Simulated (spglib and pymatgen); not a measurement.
# TbCuSi in P6₃/mmc

Space group P6₃/mmc (No. 194); a = 4.1204 Å, b = 4.1204 Å, c = 7.5991 Å, α = 90.00°, β = 90.00°, γ = 120.00°

```
atom  site  symmetry       x       y       z
----  ----  --------  ------  ------  ------
Tb      2a      -3m.  0.0000  0.0000  0.0000
Si      2d      -6m2  0.6667  0.3333  0.2500
Cu      2c      -6m2  0.3333  0.6667  0.2500
```

The cell is strained by +3 % along [111]; perpendicular directions and fractional coordinates are kept.

**Question.** What space group results, and how do the sites split?

**Answer.** Monoclinic, point group 2/m (order 4, from 24), Pearson symbol mS12. Geometry alone; nothing is said of energy. Sites in one of the equivalent settings:

Space group C2/c (No. 15); a = 4.149 Å, b = 7.137 Å, c = 7.776 Å, α = γ = 90.00°, β = 91.42°

```json
[
 {"atom": "Tb", "site": "4a", "symmetry": "-1", "x": "0.0000", "y": "0.0000", "z": "0.0000"},
 {"atom": "Si", "site": "4e", "symmetry": "2", "x": "0.0000", "y": "0.3333", "z": "0.2500"},
 {"atom": "Cu", "site": "4e", "symmetry": "2", "x": "0.0000", "y": "0.6667", "z": "0.2500"}
]
```

Coordinates from mp-5514 of the Materials Project (computed, not measured). Worked out with spglib and pymatgen to 0.01 Å.
